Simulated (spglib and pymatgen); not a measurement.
```
CELL_PARAMETERS angstrom
      3.34647    -3.38971     0.00000
      3.34647     3.38971     0.00000
      0.00000     0.00000     3.14577
ATOMIC_POSITIONS crystal
  Nb 0.50000 0.50000 0.50000
  Mo 0.00000 0.00000 0.00000
  O  0.19841 0.19841 0.50000
  O  0.80159 0.80159 0.50000
  O  0.69764 0.30236 0.00000
  O  0.30236 0.69764 0.00000
```

Write the same structure as an XYZ file.


```xyz
6
Lattice="3.3465 -3.3897 0.0000 3.3465 3.3897 0.0000 0.0000 0.0000 3.1458" Properties=species:S:1:pos:R:3 pbc="T T T"
Nb     3.3465     0.0000     1.5729
Mo     0.0000     0.0000     0.0000
O      1.3279     0.0000     1.5729
O      5.3650     0.0000     1.5729
O      3.3465    -1.3399     0.0000
O      3.3465     1.3399     0.0000
```

Coordinates from mp-1220430 of the Materials Project (computed, not measured). (spglib and pymatgen; tolerance 0.01 Å.)
